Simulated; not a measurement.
# BaLiF3 (Pm-3m):H_i (bond centre, by F), thermodynamic levels from a 80-atom cell

Wanted: the transition levels of a hydrogen interstitial in BaLiF3 (Pm-3m), from a cell of 80 host atoms with 1 H put in.

Main program and level: unnamed code; place-levels on PBEsol runs: charge-transition levels and formation energies with image-charge correction and potential alignment at the atomic sites.

## 1. Set-up

The cell holds 81 atoms: 16 Ba, 16 Li, 48 F and 1 H. Cell: a = 11.197 Å, b = 11.197 Å, c = 11.197 Å, α = 60.0°, β = 60.0°, γ = 60.0°. It derives from BaLiF3 (space group Pm-3m). Nearest the centre at fractional (0.438, 0.312, 0.812): H81 at 0.00 Å, F55 at 0.99 Å, Li14 at 0.99 Å, F49 at 2.21 Å, F77 at 2.21 Å, F40 at 2.21 Å, F8 at 2.21 Å, F26 at 2.97 Å.

Coordinates:

```xyz
81
Lattice="0.0000 7.9172 7.9172 7.9172 0.0000 7.9172 7.9172 7.9172 0.0000" Properties=species:S:1:pos:R:3 pbc="T T T"
Ba    0.0000    0.0000    0.0000
Ba    3.9586    3.9586    3.9586
Li    1.9793    1.9793    1.9793
Li    5.9379    5.9379    5.9379
F     3.9586    1.9793    1.9793
F     0.0000    1.9793    1.9793
F     1.9793    1.9793    0.0000
F     1.9793    1.9793    3.9586
F     1.9793    0.0000    1.9793
F     1.9793    3.9586    1.9793
Ba    3.9586    3.9586    0.0000
Ba    7.9172    7.9172    3.9586
Li    5.9379    5.9379    1.9793
Li    9.8965    9.8965    5.9379
F     7.9172    5.9379    1.9793
F     3.9586    5.9379    1.9793
F     5.9379    5.9379    0.0000
F     5.9379    5.9379    3.9586
F     5.9379    3.9586    1.9793
F     5.9379    7.9172    1.9793
Ba    3.9586    0.0000    3.9586
Ba    7.9172    3.9586    7.9172
Li    5.9379    1.9793    5.9379
Li    9.8965    5.9379    9.8965
F     7.9172    1.9793    5.9379
F     3.9586    1.9793    5.9379
F     5.9379    1.9793    3.9586
F     5.9379    1.9793    7.9172
F     5.9379    0.0000    5.9379
F     5.9379    3.9586    5.9379
Ba    7.9172    3.9586    3.9586
Ba   11.8758    7.9172    7.9172
Li    9.8965    5.9379    5.9379
Li   13.8551    9.8965    9.8965
F    11.8758    5.9379    5.9379
F     7.9172    5.9379    5.9379
F     9.8965    5.9379    3.9586
F     9.8965    5.9379    7.9172
F     9.8965    3.9586    5.9379
F     9.8965    7.9172    5.9379
Ba    0.0000    3.9586    3.9586
Ba    3.9586    7.9172    7.9172
Li    1.9793    5.9379    5.9379
Li    5.9379    9.8965    9.8965
F     3.9586    5.9379    5.9379
F     0.0000    5.9379    5.9379
F     1.9793    5.9379    3.9586
F     1.9793    5.9379    7.9172
F     1.9793    3.9586    5.9379
F     1.9793    7.9172    5.9379
Ba    3.9586    7.9172    3.9586
Ba    7.9172   11.8758    7.9172
Li    5.9379    9.8965    5.9379
Li    9.8965   13.8551    9.8965
F     7.9172    9.8965    5.9379
F     3.9586    9.8965    5.9379
F     5.9379    9.8965    3.9586
F     5.9379    9.8965    7.9172
F     5.9379    7.9172    5.9379
F     5.9379   11.8758    5.9379
Ba    3.9586    3.9586    7.9172
Ba    7.9172    7.9172   11.8758
Li    5.9379    5.9379    9.8965
Li    9.8965    9.8965   13.8551
F     7.9172    5.9379    9.8965
F     3.9586    5.9379    9.8965
F     5.9379    5.9379    7.9172
F     5.9379    5.9379   11.8758
F     5.9379    3.9586    9.8965
F     5.9379    7.9172    9.8965
Ba    7.9172    7.9172    7.9172
Ba   11.8758   11.8758   11.8758
Li    9.8965    9.8965    9.8965
Li   13.8551   13.8551   13.8551
F    11.8758    9.8965    9.8965
F     7.9172    9.8965    9.8965
F     9.8965    9.8965    7.9172
F     9.8965    9.8965   11.8758
F     9.8965    7.9172    9.8965
F     9.8965   11.8758    9.8965
H     8.9069    9.8965    5.9379
```

Known beforehand: the electronic dielectric constant, 2.69, and the static one, 15.66, from a response run on this crystal (DFPT, PBEsol) at that run's own cell.

The cell's shortest repeat is 11.2 Å.

## 2. The runs of each charge state

A transition level is the Fermi level at which two charge states cost the same, so each charge needs its own total energy, at its own relaxed structure.

Random displacements of about 0.05 Å break the site symmetry at the start, so that the relaxation can reach a distorted minimum if there is one. Forces are taken at one point at (¼, ¼, ¼). The cell holds 1 electron more than the neutral one, with a uniform background that keeps it neutral on the whole.

The sampling was tested on the host first: at the k-points planned (1x1x1 shifted 0.25 0.25 0.25) its energy lies 0.005 eV an atom from the dense-mesh value, under the bound of 0.02 eV set for this test; that bounds the host's error, not the defect's.

One of the inputs; charge, spin and start change from state to state.

File qm1.relax/input.yaml:

```yaml
crystal:
  lattice:
    - [0.0, 3.95861044, 3.95861044]
    - [3.95861044, 0.0, 3.95861044]
    - [3.95861044, 3.95861044, 0.0]
  atoms:
    - { symbol: Ba, position: [0.0, 0.0, 0.0] }
    - { symbol: Ba, position: [0.5, 0.5, 0.5] }
    - { symbol: Li, position: [0.25, 0.25, 0.25] }
    - { symbol: Li, position: [0.75, 0.75, 0.75] }
    - { symbol: F, position: [0.0, 0.5, 0.5] }
    - { symbol: F, position: [0.5, 0.0, 0.0] }
    - { symbol: F, position: [0.0, 0.0, 0.5] }
    - { symbol: F, position: [0.5, 0.5, 0.0] }
    - { symbol: F, position: [0.0, 0.5, 0.0] }
    - { symbol: F, position: [0.5, 0.0, 0.5] }
  supercell: [2, 2, 2]
  defects: [{ interstitial: { symbol: H, position: [0.4375, 0.3125, 0.8125] } }]
total_charge: -1
basis:
  ecutwfc: 420
  xc_grid: 2
hamiltonian:
  xc: pbesol
kpoints:
  mp_grid: { grid: [1, 1, 1], shift: [0.25, 0.25, 0.25] }
scf:
  occupations: { method: fixed }
  max_iter: 80
output:
  forces: true
  charged_corrections: { epsilon: 2.69, static_epsilon: 15.66 }
relax:
  f_tol: 0.02
  max_steps: 80
  random_displacement: { amplitude: 0.05, seed: 8340 }
checkpoint:
  write: "../qm1.relax.run"
  compress: false
  write_wavefunctions: true
  write_every: 100000
```

Started as:

```
> dft run input.yaml --threads 4 --pin off --max-ram 7536MiB --backend cpu --events-out ev --progress --plain --runs-dir out
```

The relaxed structure is kept and the sampling changed to a 2×2×2 shifted mesh.

The run of this state that the levels use, under PBEsol:

File qm1.point/input.yaml:

```yaml
crystal:
  checkpoint: "../qm1.relax.run"
  host: checkpoint
total_charge: -1
basis:
  ecutwfc: 420
  xc_grid: 2
hamiltonian:
  xc: pbesol
kpoints:
  mp_grid: { grid: [2, 2, 2], shift: [0.5, 0.5, 0.5] }
scf:
  occupations: { method: fermi_dirac, width: 0.01 }
  max_iter: 80
output:
  forces: true
  eigenvalues: true
  charged_corrections:
    epsilon: 2.69
    static_epsilon: 15.66
    defect_position: [0.4375, 0.3125, 0.8125]
  eigenstates: { localisation: true }
  populations: true
  band_densities: [{ bands: [v1, v1] }, { bands: [c1, c1] }]
  write_density: true
  write_potential: true
  volumetric_format: npy
checkpoint:
  read: "../qm1.relax.run"
  write: "../qm1.point.run"
  compress: false
  write_wavefunctions: false
  write_every: 100000
```

Relaxations under PBEsol at one point at (¼, ¼, ¼); times on 4 threads of Arm Neoverse V2, shared host:

| charge | moment (μB) | occupations | outcome | steps | largest displacement against the far atoms (Å) | time |
| --- | --- | --- | --- | --- | --- | --- |
| −1 | 0 | fixed | converged | 13 | 1.63 | 3.4 min |
| 0 | 1 | fixed | converged | 20 | 1.50 | 10 min |
| +1 | 0 | fixed | converged | 12 | 1.02 | 2.6 min |

Single points under PBEsol at a 2×2×2 shifted mesh; times on 4 threads of Arm Neoverse V2, shared host:

| charge | moment (μB) | occupations | outcome | time |
| --- | --- | --- | --- | --- |
| −1 | 0 | fermi-dirac | converged | 1.9 min |
| 0 | 1 | fermi-dirac | converged | 4.4 min |
| +1 | 0 | fermi-dirac | converged | 2 min |

Distances (Å) from H81 to the nearest atoms after relaxation with PBEsol:

| charge | moment (μB) | 1. | 2. | 3. | 4. | 5. | 6. |
| --- | --- | --- | --- | --- | --- | --- | --- |
| −1 | 0 | Li 1.97 | F 2.16 | F 2.19 | Ba 2.20 | Ba 2.20 | F 2.54 |
| 0 | 1 | F 1.57 | F 2.16 | F 2.25 | Li 2.29 | Ba 2.31 | Ba 2.31 |
| +1 | 0 | F 1.14 | F 1.14 | Li 1.83 | F 2.46 | F 2.46 | Ba 2.62 |

## 3. Levels against the band edges, PBEsol

A charged cell interacts with its images and the background, and its potential has another zero than the host's. place-levels removes the first by a point-charge model, screened by the static dielectric constant since the ions have relaxed around the charge, and the second by comparing potentials at atoms far from the defect.

The host is a run of the defect-free crystal in the same cutoffs, grids and k-points, so that basis and sampling errors cancel in part in the differences. Its band edges come from a run of the primitive cell that searches the zone for them. Chemical potentials are energies per atom of H (H2 molecule), run with the same functional and cutoff.

File levels.point.yaml:

```yaml
host:
  run: host.point.run
  levels_from: { run: edges.point.run }
states: [qm1.point.run, q0_M1.point.run, qp1.point.run]
geometry_from:
  qm1.point.run: qm1.relax.run
  q0_M1.point.run: q0_M1.relax.run
  qp1.point.run: qp1.relax.run
chemical_potentials:
  H:
    energy: -15.609288
    dataset: "<sha256 of the dataset>"
epsilon: 2.69
static_epsilon: 15.66
vertical:
  - { from: qm1.point.run, to: qm1.point_neutral.run }
  - { from: qp1.point.run, to: qp1.point_neutral.run }
```

Started as:

```
> dft place-levels levels.point.yaml -- --threads 4 --pin off --max-ram 7536MiB
```

Numbers of over 12 decimals in the logs are rounded to 6 here.

Log:

```text
[... repeated set-up lines and file paths are left out, and long positions are rounded to six places ...]
(+1/0) 5.749 eV above the valence edge, 0.868 eV under the conduction edge; not on the lower envelope
(0/-1) 4.285 eV above the valence edge, 2.331 eV under the conduction edge; not on the lower envelope
(+1/-1) 5.017 eV above the valence edge, 1.600 eV under the conduction edge: charges between them are lowest nowhere
formation energy of charge +1: -2.495 eV with the Fermi level at the valence edge
formation energy of charge 0: +3.254 eV with the Fermi level at the valence edge
formation energy of charge -1: +7.539 eV with the Fermi level at the valence edge
vertical -1 to 0: no energy, since no alignment is typed
  the change from vertical[0].from (qm1.point.run) to vertical[0].to (qm1.point_neutral.run): by its potential at epsilon 2.69 it stands at 0.381 0.369 0.685, with an rms radius of about 1.5 Å (0.9 0.9 0.8 Å across the planes of the cell's vectors); [...]
vertical +1 to 0: no energy, since no alignment is typed
  the change from vertical[1].from (qp1.point.run) to vertical[1].to (qp1.point_neutral.run): by its potential at epsilon 2.69 it is spread over the cell along a vector, with an rms radius of about 7.5 Å (4.4 4.4 4.1 Å across the planes of the cell's [...]
  edges by pbesol of host.levels_from (edges.point.run), its mesh sampled to repeats of 27.71 Å (the valence edge +0.014 eV and the conduction edge -0.190 eV from those of the host's own run), gap 6.617 eV; the host is sampled to repeats of 22.39 Å
  the defect's cells are sampled to repeats of 22.39 Å, like sampling
  charge +1: -135641.8448 eV with its correction of +0.127 eV, at epsilon 15.66, aligned at sites: -0.0060 eV, mean over 22 atomic sites at or beyond 5.60 Å from the defect at [0.4375, 0.3125, 0.8125], with +0.000000 for the charge's moments and without [...]
  charge 0: +0.000 eV for its dipole among its images, +0.000 omitted
  charge -1: -135621.7143 eV with its correction of +0.180 eV, at epsilon 15.66, aligned at sites: -0.0470 eV, mean over 22 atomic sites at or beyond 5.60 Å from the defect at [0.4375, 0.3125, 0.8125], with -0.000103 for the charge's moments and without [...]
  of states[2] (qp1.point.run): it parts from the run at its places by a charge that spreads by about 4.4 Å along one vector (1.6 Å or more is wide), by its potential at epsilon 2.69, taken for that of held ions (one typed too small widens it), where the cell [...]
  of states[1] (q0_M1.point.run): its displacements don't fall off away from the defect: farther atoms stand 0.027 Å off the host's places. [...]
  of states[0] (qm1.point.run): the far atoms show a dipole or second moment of the defect's charge, for which the correction takes or leaves out 0.118 eV: further moments aren't read, and the relaxed atoms' own pattern can pass for one, so compare a larger [...]
  of vertical[0].from (qm1.point.run): its displacements don't fall off away from the defect: farther atoms stand 0.02 Å off the host's places. [...]
  of vertical[0].to (qm1.point_neutral.run): its displacements don't fall off away from the defect: farther atoms stand 0.02 Å off the host's places. [...]
  of vertical[1].from (qp1.point.run): its displacements don't fall off away from the defect: farther atoms stand 0.043 Å off the host's places. [...]
  vertical[1].to (qp1.point_neutral.run): levels filled in part (TS 0.002 eV): its energy is of no whole electron's
  of vertical[1].to (qp1.point_neutral.run): its displacements don't fall off away from the defect: farther atoms stand 0.043 Å off the host's places. [...]
```

It took 0.35 s on 4 threads of Arm Neoverse V2, shared host.

Under PBEsol the gap is 6.62 eV, (+1/0) 5.75, (0/−1) 4.29 eV; the steps are inverted, so the lowest state changes at (+1/−1) 5.02 eV.

Levels between the charges placed, in eV above the valence top:

|  | gap (eV) | (+1/0) | (0/−1) |
| --- | --- | --- | --- |
| PBEsol | 6.62 | 5.75 | 4.29 |

Corrections by state:

| charge | moment (μB) | image terms and alignment (eV) | band filling (eV) | ε used | over the lowest of its charge, as the program ranks them, band filling apart (eV) |
| --- | --- | --- | --- | --- | --- |
| +1 | 0.0 | 0.127 | - | 15.66 | 0.000 |
| 0 | 1.0 | 0.000 | - | - | 0.000 |
| −1 | 0.0 | 0.180 | - | 15.66 | 0.000 |

The charged structures listed were also run neutral, and place-levels reads from each pair, by the potential or the spins, how wide the charge is by which they differ; that can be the carrier of either run.

| charge | rms radius (Å) | spread where it is widest against the cell (Å) | wide from (Å) | reading |
| --- | --- | --- | --- | --- |
| +1 | 7.5 | 4.42 | 1.58 | wide |
| −1 | 1.5 | 0.92 | 1.58 | narrow |

The neutral runs of these pairs need not share the spin of the lowest neutral state, and very wide values only mean spread over the cell.

From the program's caveats on the states, each cut to its opening words:

- charge +1: it parts from the run at its places by a charge that spreads by about 4.4 Å along one vector (1.6 Å or more is wide), by its potential at epsilon 2.69, taken [...]
- charge +1: its displacements don't fall off away from the defect: farther atoms stand 0.043 Å off the host's places
- charge 0 (1 μB): its displacements don't fall off away from the defect: farther atoms stand 0.027 Å off the host's places
- charge −1: the far atoms show a dipole or second moment of the defect's charge, for which the correction takes or leaves out 0.118 eV: further moments aren't read, and [...]
- charge −1: its displacements don't fall off away from the defect: farther atoms stand 0.02 Å off the host's places

Chemical potentials of the elements' reference phases, run alike. Formation energies (elemental references), with the Fermi level at the valence top and at the conduction bottom (gap 6.62 eV):

| charge | at valence top (eV) | at conduction bottom (eV) | correction included (eV) |
| --- | --- | --- | --- |
| +1 | -2.49 | 4.12 | 0.13 |
| 0 | 3.25 | 3.25 | 0.00 |
| −1 | 7.54 | 0.92 | 0.18 |

(Fermi level (eV), lowest formation energy (eV)): (0.00, -2.49), (0.60, -1.89), (1.20, -1.29), (1.80, -0.69), (2.40, -0.09), (3.01, 0.51), (3.61, 1.12), (4.21, 1.72), (4.81, 2.32), (5.41, 2.12), (6.02, 1.52), (6.62, 0.92)

## 4. The same at the relaxations' own k-points

The relaxations' own energies give the levels at their sampling, for comparison.

File levels.relax_mesh.yaml:

```yaml
host:
  run: host.relax.run
  levels_from: { run: edges.relax.run }
states: [qm1.relax.run, q0_M1.relax.run, qp1.relax.run]
chemical_potentials:
  H:
    energy: -15.609288
    dataset: "<sha256 of the dataset>"
```

Started as:

```
> dft place-levels levels.relax_mesh.yaml -- --threads 4 --pin off --max-ram 7536MiB
```

Log:

```text
[...]
formation energy of charge +1: -2.511 eV with the Fermi level at the valence edge
formation energy of charge 0: +3.238 eV with the Fermi level at the valence edge
formation energy of charge -1: +7.491 eV with the Fermi level at the valence edge
  edges by pbesol of host.levels_from (edges.relax.run), its mesh sampled to repeats of 27.71 Å (the valence edge +0.003 eV and the conduction edge -0.189 eV from those of the host's own run), gap 6.617 eV; the host is sampled to repeats of 11.20 Å
[... the lines on each state left out ...]
```

It took 0.13 s on 4 threads.

Levels between neighbouring charges, in eV above the valence top:

|  | gap (eV) | (+1/0) | (0/−1) |
| --- | --- | --- | --- |
| one point at (¼, ¼, ¼) | 6.62 | 5.75 | 4.25 |
| a 2×2×2 shifted mesh | 6.62 | 5.75 | 4.29 |

Going from one point at (¼, ¼, ¼) to a 2×2×2 shifted mesh moves the levels that carry no band-filling term by up to 0.03 eV and formation energies against the elements by up to 0.05 eV.

## 5. Placing the levels, r2SCAN

r2SCAN on the same structure is run to see how far the result rests on the functional, though not on the errors that semilocal functionals share; the sampling changes too, to one point at (¼, ¼, ¼), so differences hold both changes.

File qm1.r2scan/input.yaml:

```yaml
crystal:
  checkpoint: "../qm1.relax.run"
  host: checkpoint
total_charge: -1
basis:
  ecutwfc: 500
  xc_grid: 2
hamiltonian:
  xc: r2scan
kpoints:
  mp_grid: { grid: [1, 1, 1], shift: [0.25, 0.25, 0.25] }
scf:
  occupations: { method: fermi_dirac, width: 0.01 }
  max_iter: 80
output:
  forces: true
  eigenvalues: true
  charged_corrections:
    epsilon: 2.69
    static_epsilon: 15.66
    defect_position: [0.4375, 0.3125, 0.8125]
checkpoint:
  write: "../qm1.r2scan.run"
  compress: false
  write_wavefunctions: false
  write_every: 100000
```

Run time: 40 s. Hardware: 4 threads; peak memory 2.9 GiB.

File levels.r2scan.yaml:

```yaml
host:
  run: host.r2scan.run
  levels_from: { run: edges.r2scan.run }
states: [qm1.r2scan.run, q0_M1.r2scan.run, qp1.r2scan.run]
geometry_from:
  qm1.r2scan.run: qm1.relax.run
  q0_M1.r2scan.run: q0_M1.relax.run
  qp1.r2scan.run: qp1.relax.run
chemical_potentials:
  H:
    energy: -15.945667
    dataset: "<sha256 of the dataset>"
```

Started as:

```
> dft place-levels levels.r2scan.yaml -- --threads 4 --pin off --max-ram 7536MiB
```

Log:

```text
[...]
formation energy of charge +1: -2.512 eV with the Fermi level at the valence edge
formation energy of charge 0: +3.530 eV with the Fermi level at the valence edge
formation energy of charge -1: +8.394 eV with the Fermi level at the valence edge
  edges by r2scan of host.levels_from (edges.r2scan.run), its mesh sampled to repeats of 27.71 Å (the valence edge +0.005 eV and the conduction edge -0.188 eV from those of the host's own run), gap 7.430 eV; the host is sampled to repeats of 11.20 Å
[... the lines on each state left out ...]
```

Wall time 0.18 s (4 threads).

Under r2SCAN the gap is 7.43 eV, (+1/0) 6.04, (0/−1) 4.86 eV; the steps are inverted, so the lowest state changes at (+1/−1) 5.45 eV.

## 6. Side by side

Levels between neighbouring charges, in eV above each run's own valence top:

|  | gap (eV) | (+1/0) | (0/−1) | CPU time a state at this stage (restarts are quicker than cold starts) |
| --- | --- | --- | --- | --- |
| PBEsol, 2×2×2 shifted mesh | 6.62 | 5.75 | 4.29 | 11 min |
| r2SCAN on PBEsol structures, (¼, ¼, ¼) | 7.43 | 6.04 | 4.86 | 4.4 min |

## 7. Outcome

* gap of the host: 6.62 eV (PBEsol)
* level (plus 1/0): 5.75 eV above the valence top, not a change between lowest states
* level (0/minus 1): 4.29 eV above the valence top, not a change between lowest states
* level (plus 1/minus 1): 5.02 eV above the valence top
* lowest of the charges placed, just above the valence top (0.02 eV): +1
* lowest of the charges placed, just below the conduction bottom (0.02 eV): −1
* lowest formation energy at mid-gap of the charges run, elemental references: 0.81 eV

**Reading.** Of the charges placed (−1, 0 and +1), the lowest changes at 5.02 eV (+1/−1) above the valence top, in a gap of 6.62 eV. (+1/−1) passes over charge 0, which lies 0.73 eV above the two there; a lower structure or spin state of it, if missed, would change that. Charges above +1 and below −1 were not placed, so these runs say nothing of levels that involve them. States placed: +1 at 0 μB; 0 at 1 μB; −1 at 0 μB. Other spin states or structures, where not listed, weren't placed. At charge −1, 0 and +1 the atom put in ends up to 1.6 Å from its starting place, so the name tells the start alone and the levels can join different sites. H is taken at its element; compounds, which aren't counted here, bound the chemical potentials and would shift these formation energies. Going from one point at (¼, ¼, ¼) to a 2×2×2 shifted mesh moves the levels that carry no band-filling term by up to 0.03 eV and formation energies against the elements by up to 0.05 eV. What this leaves open: PBEsol makes the gap too small and tends to spread out bound carriers; where a gas molecule sets a chemical potential or the host's formation energy, its binding is uncorrected; spin–orbit coupling, which can matter with heavy atoms, is left out.

[Logs are printed without paths, hosts, clocks, repeated set-up lines and the standing remarks that a program may print on its own settings, such as how far it seeks lower states.]

[Hosts, paths, dates, database ids (printed as entryN), source tags and the programs' standing remarks are cut or masked in the printed files.]

[Where a table of states has a column of steps, it counts the stored structures, which are thinned; the runs took as many ionic steps or more.]

[A defect's name tells the site on which it was built; relaxed atoms can leave that site.]

[For some hosts the program warned that the k-mesh of the response run may be too coarse for force constants and the static dielectric constant; such warnings are not shown here.]
